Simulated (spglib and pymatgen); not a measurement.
NdGePd$_{2}$ structure problem

```
NdGePd2
1.0
    7.61818     0.00000     0.00000
    0.00000     7.03675     0.00000
    0.00000     0.00000     5.73758
Nd Ge Pd
4 4 8
Direct
  0.03232   0.75000   0.35038
  0.96768   0.25000   0.64962
  0.46768   0.25000   0.85038
  0.53232   0.75000   0.14962
  0.37704   0.75000   0.65038
  0.62296   0.25000   0.34962
  0.12296   0.25000   0.15038
  0.87704   0.75000   0.84962
  0.17764   0.55232   0.91162
  0.82236   0.44768   0.08838
  0.32236   0.44768   0.41162
  0.67764   0.55232   0.58838
  0.67764   0.94768   0.58838
  0.32236   0.05232   0.41162
  0.82236   0.05232   0.08838
  0.17764   0.94768   0.91162
```

Task: Reduce this cell to its standard setting and name the space group.

Result: Orthorhombic, point group mmm, Pearson symbol oP16; the primitive cell holds 16 atoms. Sites, in one of the equivalent choices of origin:

Space group Pnma (No. 62); a = 7.6182 Å, b = 7.0367 Å, c = 5.7376 Å, α = β = γ = 90.00°

```csv
atom,site,symmetry,x,y,z
Nd,4c,.m.,0.0323,0.7500,0.3504
Ge,4c,.m.,0.1230,0.2500,0.1504
Pd,8d,1,0.3224,0.0523,0.4116
```

Coordinates from mp-1105807 of the Materials Project (computed, not measured). By spglib and pymatgen, symprec 0.01 Å.
